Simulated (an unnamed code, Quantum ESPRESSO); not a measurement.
# Screening and band shifts of Hf2NO2 MXene, 1 layer, part 4 of 6

How does Hf2NO2 MXene, 1 layer respond to a gate-like field without added charge?

Quantum ESPRESSO 7.5; plane-wave DFT, RPBE, GBRV ultrasoft pseudopotentials made under PBE; geometry and cross-check by the unnamed code with PAW datasets.

So far. Step 6 (SCF with pw.x: field 0.1 V/Å): The dipole goes from -0.0000 to 0.0280 e Å, 0.2806 e Å per V/Å. Step 7 (Electrostatic potential): The slope in the vacuum is 0.100 eV/Å for an applied 0.10 V/Å, as it should be.

## Step 8: SCF with pw.x: field 0.2 V/Å

The input, f2.in:

```
&control
  prefix = 'f2'
  outdir = './out'
  pseudo_dir = './pseudo'
  calculation = 'scf'
  tprnfor = .true.
  tefield = .true.
  dipfield = .true.
/
&system
  ibrav = 0
  nat = 5
  ntyp = 3
  ecutwfc = 40
  ecutrho = 200
  input_dft = 'rpbe'
  occupations = 'smearing'
  smearing = 'fd'
  degauss = 0.004
  edir = 3
  emaxpos = 0.97
  eopreg = 0.04
  eamp = 0.00388938
/
&electrons
  conv_thr = 1e-09
  mixing_beta = 0.4
  electron_maxstep = 120
  mixing_mode = 'plain'
  startingpot = 'file'
/
ATOMIC_SPECIES
  O   15.9990  o_pbe_v1.2.uspp.F.UPF
  Hf  178.4900  hf_pbe_v1.uspp.F.UPF
  N   14.0070  n_pbe_v1.2.uspp.F.UPF
CELL_PARAMETERS angstrom
  3.22963419646884 0.00000000000000 0.00000000000000
  -1.61481709823442 2.79694525907296 -0.00000000000000
  0.00000000000000 0.00000000000000 22.02460264140000
ATOMIC_POSITIONS crystal
  O   0.333333333333 0.666666666667 0.394572722355
  Hf  0.666666666667 0.333333333333 0.439247780641
  N   0.000000000000 -0.000000000000 0.500000000532
  Hf  0.333333333333 0.666666666667 0.560752203541
  O   0.666666666667 0.333333333333 0.605427292930
K_POINTS automatic
  12 12 1 0 0 0
```

Launch:

```bash
cp -r out/f0.save out/f2.save
OMP_NUM_THREADS=1 mpirun -n 4 pw.x -nk 4 -in f2.in > f2.out
```

Output:

```text
[banner, memory and clock lines left out]
Program PWSCF v.7.5 starts
[...]
number of electrons       =        41.00
     number of Kohn-Sham states=           25
     kinetic-energy cutoff     =      40.0000  Ry
     charge density cutoff     =     200.0000  Ry
[...]
number of k points=    74  Fermi-Dirac smearing, width (Ry)=  0.0040
[...]
Dense  grid:    64081 G-vectors     FFT dimensions: (  27,  27, 192)
[...]
The initial density is read from file :
[...]
negative rho (up, down):  2.254E-01 0.000E+00
[...]
Starting wfcs are   38 randomized atomic wfcs
[...]
negative rho (up, down):  2.254E-01 0.000E+00
[...]
estimated scf accuracy    <       0.04217416 Ry
[...]
negative rho (up, down):  2.254E-01 0.000E+00
[...]
estimated scf accuracy    <       0.51676726 Ry
[...]
negative rho (up, down):  2.254E-01 0.000E+00
[...]
estimated scf accuracy    <       0.00066897 Ry
[...]
negative rho (up, down):  2.254E-01 0.000E+00
[...]
estimated scf accuracy    <       0.00001613 Ry
[...]
negative rho (up, down):  2.254E-01 0.000E+00
[...]
estimated scf accuracy    <       0.00000395 Ry
[...]
negative rho (up, down):  2.254E-01 0.000E+00
[...]
estimated scf accuracy    <       0.00000168 Ry
[...]
negative rho (up, down):  2.254E-01 0.000E+00
[...]
estimated scf accuracy    <       0.00000012 Ry
[...]
negative rho (up, down):  2.254E-01 0.000E+00
[...]
estimated scf accuracy    <       0.00000009 Ry
[...]
negative rho (up, down):  2.254E-01 0.000E+00
[...]
estimated scf accuracy    <          4.4E-09 Ry
[...]
negative rho (up, down):  2.254E-01 0.000E+00
[...]
estimated scf accuracy    <          1.4E-09 Ry
[...]
negative rho (up, down):  2.254E-01 0.000E+00
[...]
Computed dipole along edir(3) :
        Dipole                0.1058 Ry au,          0.2690 Debye
        Dipole field          0.0010 Ry au,
        E field amplitude [Ha a.u.]:  3.8894E-03
        Potential amp.        0.2316 Ry
        Total length         39.9556 bohr
[...]
the Fermi energy is     1.6245 ev
!    total energy              =    -403.56377012 Ry
     estimated scf accuracy    <          2.6E-11 Ry
     smearing contrib. (-TS)   =      -0.00158839 Ry
     internal energy E=F+TS    =    -403.56218173 Ry
[...]
one-electron contribution =   -2497.17629470 Ry
     hartree contribution      =    1251.26953955 Ry
     xc contribution           =    -172.02114159 Ry
     ewald contribution        =    1014.36643352 Ry
     electric field correction =      -0.00071851 Ry
     convergence has been achieved in  11 iterations
     negative rho (up, down):  2.254E-01 0.000E+00
[...]
Total force =     0.009749     Total SCF correction =     0.000009
[...]
```

Numbers from this step:

```
free energy             : -5490.7648 eV
energy at zero smearing : -5490.7540 eV
Fermi energy            : 1.625 eV
dipole along the normal : 0.05600 e·Å
```

The dipole goes from -0.0000 to 0.0560 e Å, 0.2801 e Å per V/Å.

## Step 9: Electrostatic potential

The input, f2.pot.in:

```
&inputpp
  prefix = 'f2'
  outdir = './out'
  filplot = 'f2.pot.dat'
  plot_num = 11
/
```

Launch:

```bash
OMP_NUM_THREADS=1 mpirun -n 4 pp.x -in f2.pot.in > f2.pot.out
```

This step gave:

* slope of the potential above: 0.2000 eV/Å
* upper vacuum line continued to the top atoms, over the Fermi level: 4.254 eV
* slope of the potential below: 0.2000 eV/Å
* lower vacuum line continued to the bottom atoms, over the Fermi level: 4.447 eV

The slope in the vacuum is 0.200 eV/Å for an applied 0.20 V/Å, as it should be.

## Step 10: Bands along a path: field 0.2 V/Å

The input, f2.bands.in:

```
&control
  prefix = 'f2.bands'
  outdir = './out'
  pseudo_dir = './pseudo'
  calculation = 'bands'
  tefield = .true.
  dipfield = .true.
/
&system
  ibrav = 0
  nat = 5
  ntyp = 3
  ecutwfc = 40
  ecutrho = 200
  input_dft = 'rpbe'
  occupations = 'smearing'
  smearing = 'fd'
  degauss = 0.004
  edir = 3
  emaxpos = 0.97
  eopreg = 0.04
  eamp = 0.00388938
  nbnd = 26
/
&electrons
  conv_thr = 1e-07
  mixing_beta = 0.4
  electron_maxstep = 120
  mixing_mode = 'local-TF'
/
ATOMIC_SPECIES
  O   15.9990  o_pbe_v1.2.uspp.F.UPF
  Hf  178.4900  hf_pbe_v1.uspp.F.UPF
  N   14.0070  n_pbe_v1.2.uspp.F.UPF
CELL_PARAMETERS angstrom
  3.22963419646884 0.00000000000000 0.00000000000000
  -1.61481709823442 2.79694525907296 -0.00000000000000
  0.00000000000000 0.00000000000000 22.02460264140000
ATOMIC_POSITIONS crystal
  O   0.333333333333 0.666666666667 0.394572722355
  Hf  0.666666666667 0.333333333333 0.439247780641
  N   0.000000000000 -0.000000000000 0.500000000532
  Hf  0.333333333333 0.666666666667 0.560752203541
  O   0.666666666667 0.333333333333 0.605427292930
K_POINTS crystal_b
4
  0.0000000000 0.0000000000 0.0000000000 14
  0.5000000000 0.0000000000 0.0000000000 14
  0.3333333333 0.3333333333 0.0000000000 14
  0.0000000000 0.0000000000 0.0000000000 1
```

Launch:

```bash
cp -r out/f2.save out/f2.bands.save
cp out/f2.xml out/f2.bands.xml
OMP_NUM_THREADS=1 mpirun -n 4 pw.x -nk 4 -in f2.bands.in > f2.bands.out
```

Output:

```text
[banner, memory and clock lines left out]
Program PWSCF v.7.5 starts
[citation notice left out]

[...]
bravais-lattice index     =            0
     lattice parameter (alat)  =       6.1031  a.u.
     unit-cell volume          =    1342.5856 (a.u.)^3
     number of atoms/cell      =            5
     number of atomic types    =            3
     number of electrons       =        41.00
     number of Kohn-Sham states=           26
     kinetic-energy cutoff     =      40.0000  Ry
     charge density cutoff     =     200.0000  Ry
     Exchange-correlation= RPBE
                           (   1   4  44   4   0   0   0)

[...]
PseudoPot. # 1 for O  read from file:
     ./pseudo/o_pbe_v1.2.uspp.F.UPF
     Pseudo is Ultrasoft + core correction, Zval =  6.0
     Generated by new atomic code, or converted to UPF format
     Using radial grid of  737 points,  5 beta functions with:
                l(1) =   0
                l(2) =   0
                l(3) =   1
                l(4) =   1
                l(5) =   2
     Q(r) pseudized with  8 coefficients,  rinner =    0.900   0.900   0.900
                                                       0.900   0.900

     PseudoPot. # 2 for Hf read from file:
     ./pseudo/hf_pbe_v1.uspp.F.UPF
     Pseudo is Ultrasoft + core correction, Zval = 12.0
     Generated by new atomic code, or converted to UPF format
     Using radial grid of  921 points,  8 beta functions with:
                l(1) =   0
                l(2) =   0
                l(3) =   0
                l(4) =   1
                l(5) =   1
                l(6) =   2
                l(7) =   2
                l(8) =   3
     Q(r) pseudized with  6 coefficients,  rinner =    1.200   1.200   1.200
                                                       1.200   1.200   1.200
                                                       1.200

     PseudoPot. # 3 for N  read from file:
     ./pseudo/n_pbe_v1.2.uspp.F.UPF
     Pseudo is Ultrasoft + core correction, Zval =  5.0
     Generated by new atomic code, or converted to UPF format
     Using radial grid of  729 points,  4 beta functions with:
                l(1) =   0
                l(2) =   0
                l(3) =   1
                l(4) =   1
     Q(r) pseudized with  8 coefficients,  rinner =    0.900   0.900   0.900

     atomic species   valence    mass     pseudopotential
     O                 6.00    15.99900     O ( 1.00)
     Hf               12.00   178.49000     Hf( 1.00)
     N                 5.00    14.00700     N ( 1.00)

     No symmetry found

[...]
number of k points=    43  Fermi-Dirac smearing, width (Ry)=  0.0040
[...]
Dense  grid:    64081 G-vectors     FFT dimensions: (  27,  27, 192)

     Smooth grid:    46019 G-vectors     FFT dimensions: (  25,  25, 180)

     Check: negative core charge=   -0.000017

     The potential is recalculated from file :
     ./out/f2.bands.save/charge-density

     negative rho (up, down):  2.254E-01 0.000E+00

     Adding external electric field

     Computed dipole along edir(3) :
        Dipole                0.1058 Ry au,          0.2690 Debye
        Dipole field          0.0010 Ry au,

        E field amplitude [Ha a.u.]:  3.8894E-03
        Potential amp.        0.2316 Ry
        Total length         39.9556 bohr

     Starting wfcs are   38 randomized atomic wfcs

     Band Structure Calculation
     Davidson diagonalization with overlap

     ethr =  2.44E-10,  avg # of iterations = 37.3

     End of band structure calculation

          k = 0.0000 0.0000 0.0000 (  5735 PWs)   bands (ev):

   -61.7547 -61.7277 -30.7431 -30.3635 -30.1937 -30.1937 -30.1555 -30.1555
   -18.3561 -18.1215 -14.3537  -6.0417  -5.0071  -5.0071  -4.1988  -4.1988
    -4.1313  -2.2871  -1.8517  -1.8517   2.2710   2.2710   2.3146   3.7325
     4.0821   4.1360

          k = 0.0357 0.0206 0.0000 (  5705 PWs)   bands (ev):

   -61.7542 -61.7273 -30.7401 -30.3652 -30.2007 -30.1960 -30.1650 -30.1567
   -18.3433 -18.1144 -14.3581  -6.0333  -5.0068  -4.9934  -4.2258  -4.1905
    -4.1077  -2.2536  -1.9382  -1.8819   2.2447   2.3148   2.3443   3.7581
     4.0609   4.1450

[...]
```

Band numbers count within the set of bands kept for display. The electronic bands at the labelled points (eV, zero at the Fermi level; # counts the bands kept):

```
  point     #6     #7     #8     #9    #10   #11   #12   #13
      Γ  -5.76  -3.91  -3.48  -3.48   0.65  0.65  0.69  2.11
halfway  -5.55  -4.75  -4.22  -3.81  -0.34  1.62  2.00  2.67
      M  -5.12  -5.02  -4.24  -4.11  -0.80  1.99  3.00  3.61
halfway  -5.32  -4.96  -4.66  -4.13  -0.01  2.21  2.42  2.56
      K  -5.19  -5.16  -4.54  -4.49   1.09  1.65  1.67  2.88
halfway  -5.44  -4.74  -4.56  -3.89   0.18  0.93  2.46  2.79
      Γ  -5.76  -3.91  -3.48  -3.48   0.65  0.65  0.69  2.11
```

Upper empty bands that drop with the field can be states of the vacuum, held by the sawtooth; they depend on the cell's width.

## Step 11: SCF with pw.x: field 0.4 V/Å

f3.in is the input of step 8 with these lines changed:

```diff
@@ -1,3 +1,3 @@
 &control
-  prefix = 'f2'
+  prefix = 'f3'
   outdir = './out'
@@ -22,3 +22,3 @@
   eopreg = 0.04
-  eamp = 0.00388938
+  eamp = 0.00777876
 /
```

Launch:

```bash
cp -r out/f0.save out/f3.save
OMP_NUM_THREADS=1 mpirun -n 4 pw.x -nk 4 -in f3.in > f3.out
```

Output:

```text
[banner, memory and clock lines left out]
Program PWSCF v.7.5 starts
[...]
number of electrons       =        41.00
     number of Kohn-Sham states=           25
     kinetic-energy cutoff     =      40.0000  Ry
     charge density cutoff     =     200.0000  Ry
[...]
number of k points=    74  Fermi-Dirac smearing, width (Ry)=  0.0040
[...]
Dense  grid:    64081 G-vectors     FFT dimensions: (  27,  27, 192)
[...]
The initial density is read from file :
[...]
negative rho (up, down):  2.254E-01 0.000E+00
[...]
Starting wfcs are   38 randomized atomic wfcs
[...]
negative rho (up, down):  2.254E-01 0.000E+00
[...]
estimated scf accuracy    <       0.16195390 Ry
[...]
negative rho (up, down):  2.253E-01 0.000E+00
[...]
estimated scf accuracy    <       1.79639554 Ry
[...]
negative rho (up, down):  2.253E-01 0.000E+00
[...]
estimated scf accuracy    <       0.00526597 Ry
[...]
negative rho (up, down):  2.253E-01 0.000E+00
[...]
estimated scf accuracy    <       0.00036495 Ry
[...]
negative rho (up, down):  2.254E-01 0.000E+00
[...]
estimated scf accuracy    <       0.00016459 Ry
[...]
negative rho (up, down):  2.254E-01 0.000E+00
[...]
estimated scf accuracy    <       0.00003383 Ry
[...]
negative rho (up, down):  2.254E-01 0.000E+00
[...]
estimated scf accuracy    <       0.00000554 Ry
[...]
negative rho (up, down):  2.254E-01 0.000E+00
[...]
estimated scf accuracy    <       0.00000396 Ry
[...]
negative rho (up, down):  2.254E-01 0.000E+00
[...]
estimated scf accuracy    <       0.00000018 Ry
[...]
negative rho (up, down):  2.254E-01 0.000E+00
[...]
estimated scf accuracy    <       0.00000003 Ry
[...]
negative rho (up, down):  2.254E-01 0.000E+00
[...]
Computed dipole along edir(3) :
        Dipole                0.2117 Ry au,          0.5382 Debye
        Dipole field          0.0020 Ry au,
        E field amplitude [Ha a.u.]:  7.7788E-03
        Potential amp.        0.4632 Ry
        Total length         39.9556 bohr
[...]
the Fermi energy is     1.6533 ev
!    total energy              =    -403.56500555 Ry
     estimated scf accuracy    <          7.2E-10 Ry
     smearing contrib. (-TS)   =      -0.00158843 Ry
     internal energy E=F+TS    =    -403.56341712 Ry
[...]
one-electron contribution =   -2497.16560698 Ry
     hartree contribution      =    1251.25951278 Ry
     xc contribution           =    -172.02088196 Ry
     ewald contribution        =    1014.36643352 Ry
     electric field correction =      -0.00287448 Ry
     convergence has been achieved in  11 iterations
     negative rho (up, down):  2.254E-01 0.000E+00
[...]
Total force =     0.015901     Total SCF correction =     0.000111
[...]
```

Numbers from this step:

- free energy: -5490.7816 eV
- energy at zero smearing: -5490.7708 eV
- Fermi energy: 1.653 eV
- dipole along the normal: 0.1121 e·Å

The dipole goes from -0.0000 to 0.1121 e Å, 0.2802 e Å per V/Å.

## Step 12: Potential by pp.x

The input, f3.pot.in:

```
&inputpp
  prefix = 'f3'
  outdir = './out'
  filplot = 'f3.pot.dat'
  plot_num = 11
/
```

Launch:

```bash
OMP_NUM_THREADS=1 mpirun -n 4 pp.x -in f3.pot.in > f3.pot.out
```

This step gave:

| Item | Value |
| --- | --- |
| slope of the potential above | 0.4000 eV/Å |
| upper vacuum line continued to the top atoms, over the Fermi level | 4.163 eV |
| slope of the potential below | 0.4000 eV/Å |
| lower vacuum line continued to the bottom atoms, over the Fermi level | 4.550 eV |

The slope in the vacuum is 0.400 eV/Å for an applied 0.40 V/Å, as it should be.

Each curve counts from the Fermi level of its own run.

The potential energy (potential at 0 V/Å) oscillates, so the rows of the table below give means over windows of 2 Å about each position, cut where the curve ends. Its maxima inside the range that stand out by 2 % of the span (Å: eV): 10.4: -7.53, 11.6: -7.53. Its minima: 8.8: -11.9, 11.0: -11.0, 13.2: -11.9.

The runs together. Potential energy against z; means over each step:

```
z (Å)  potential at 0 V/Å (eV)  potential at 0.1 V/Å (eV)  potential at 0.2 V/Å (eV)  potential at 0.4 V/Å (eV)
    0                     4.35                       3.63                       2.90                       1.46
    2                     4.35                       3.73                       3.11                       1.87
    4                     4.35                       3.93                       3.51                       2.67
    6                     4.34                       4.12                       3.90                       3.46
    8                    -1.23                      -1.28                      -1.34                      -1.44
   10                    -9.13                      -9.13                      -9.14                      -9.14
   12                    -9.12                      -9.12                      -9.11                      -9.10
   14                    -1.42                      -1.37                      -1.32                      -1.22
   16                     4.34                       4.56                       4.78                       5.22
   18                     4.35                       4.77                       5.19                       6.03
   20                     4.35                       4.97                       5.59                       6.83
```

(Continued in part 5 of 6.)

[Logs are printed without paths, hosts, clocks, repeated set-up lines and the standing remarks that a program may print on its own settings, such as how far it seeks lower states.]

[Hosts, paths, dates, database ids (printed as entryN), source tags and the programs' standing remarks are cut or masked in the printed files.]

[Maps of the electrostatic potential energy from the unnamed code leave out the sawtooth potential of an applied field or a dipole correction, so their vacuum need not be flat; planar profiles and work functions include it.]
